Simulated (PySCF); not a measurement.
PySCF input:

```python
from pyscf import gto, scf, mp, cc as ccmod

mol = gto.M(
    atom='''
    Si   -0.00000000   -0.00000000   -0.63346213
    F     0.00000000    0.00000000    0.98538554
    ''',
    basis='cc-pvdz',
    charge=0,
    spin=1,
    symmetry='C2v',
    verbose=4,
)

mf = scf.UHF(mol)
mf.conv_tol = 1e-10
mf.max_cycle = 100
mf.kernel()
mp2 = mp.MP2(mf, frozen=6).run()
cc = ccmod.CCSD(mf, frozen=6)
cc.max_cycle = 100
cc.kernel()
et = cc.ccsd_t()
print(f'E(CCSD(T)) = {cc.e_tot + et:.9f}')
```

**Question.** Predict the final energy.

**Answer.** -388.62823 Eh (CCSD(T)/cc-pVDZ).
